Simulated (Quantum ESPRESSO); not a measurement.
**Electric field gradients in Cs3InBr6**

```
Cs3InBr6
1.0
    0.00000     6.04357     6.04357
    6.04357     0.00000     6.04357
    6.04357     6.04357     0.00000
Cs In Br
3 1 6
Direct
  0.75000   0.75000   0.75000
  0.25000   0.25000   0.25000
  0.50000   0.50000   0.50000
  0.00000   0.00000   0.00000
  0.77807   0.22193   0.22193
  0.22193   0.77807   0.77807
  0.22193   0.77807   0.22193
  0.77807   0.22193   0.77807
  0.22193   0.22193   0.77807
  0.77807   0.77807   0.22193
```
The cell comes from the Materials Project (a computed structure). It is Cs3InBr6 in Fm-3m; whether this form has been observed was not checked. Stability against distortions was not tested. Forces on the atoms reach 0.12 eV/Å at this level.

Convention: |Vzz| is the largest principal value, η_Q = (Vxx − Vyy)/Vzz, |C_Q| = |eQVzz/h|. Cores are frozen. Against all-electron runs on small test molecules, this scheme's |Vzz| missed by −5 % on Br.

Quadrupole moments taken as inputs (sizes, barn, from the tables of PySCF and pymatgen): ¹³³Cs 0.00343, ¹¹⁵In 0.77, ⁷⁹Br 0.313.

### Question
What do the calculations give at each independent site (field gradients by the PAW reconstruction of the field gradient on a scalar-relativistic PBE ground state (a modified build of Quantum ESPRESSO, JTH datasets), 20 Ha, k-mesh 4×4×4 through Γ)?

### Answer
| site | site symmetry | Vzz (a.u.) | η_Q | ∣C_Q∣ (MHz) |
|---|---|---|---|---|
| Cs1 (atoms 1, 2) | -43m | 0 | – | 0 (¹³³Cs) |
| Cs2 (atom 3) | m-3m | 0 | – | 0 (¹³³Cs) |
| In (atom 4) | m-3m | 0 | – | 0 (¹¹⁵In) |
| Br (atoms 5, 6, 7, 8, 9, 10) | 4mm | 2.416 | 0.00 | 178 (⁷⁹Br) |
